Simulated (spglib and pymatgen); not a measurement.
The cell below is in an arbitrary setting: basis, origin, orientation and order of atoms are not standard.

```
Zr6CoCl15
1.0
   -2.66089    -3.36765   -16.47742
   -3.06737     2.30064     8.02304
   -1.80355     6.46806    -5.82943
Cl Co Zr
15 1 6
Direct
  0.05960   0.47760   0.80136
  0.05960   0.23004   0.04892
  0.80228   0.22028   0.30624
  0.30716   0.97760   0.05380
  0.30716   0.23004   0.80136
  0.30716   0.72516   0.30624
  0.55472   0.47760   0.30624
  0.80716   0.97760   0.55380
  0.55472   0.22028   0.55380
  0.55472   0.97272   0.80136
  0.55472   0.72516   0.05868
  0.05960   0.98248   0.30624
  0.81204   0.73492   0.80136
  0.05960   0.73492   0.55380
  0.80716   0.47760   0.05380
  0.30716   0.47760   0.55380
  0.30716   0.71684   0.79304
  0.06792   0.23836   0.55380
  0.30716   0.23836   0.31456
  0.54640   0.71684   0.55380
  0.54640   0.95608   0.31456
  0.06792   0.99912   0.79304
```

Find the space group, the conventional cell and the occupied Wyckoff positions.

Cubic, point group m-3m, Pearson symbol cI44; the primitive cell holds 22 atoms. Sites, in one of the equivalent choices of origin:

Space group Im-3m (No. 229); a = 10.268 Å, b = 10.268 Å, c = 10.268 Å, α = 90.00°, β = 90.00°, γ = 90.00°

```json
[
 {"atom": "Zr", "site": "12e", "symmetry": "4m.m", "x": "0.0000", "y": "0.0000", "z": "0.2392"},
 {"atom": "Co", "site": "2a", "symmetry": "m-3m", "x": "0.0000", "y": "0.0000", "z": "0.0000"},
 {"atom": "Cl", "site": "24h", "symmetry": "m.m2", "x": "0.0000", "y": "0.2476", "z": "0.2476"},
 {"atom": "Cl", "site": "6b", "symmetry": "4/mm.m", "x": "0.0000", "y": "0.0000", "z": "0.5000"}
]
```

Coordinates from mp-28734 of the Materials Project (computed, not measured). Worked out with spglib and pymatgen to 0.01 Å.
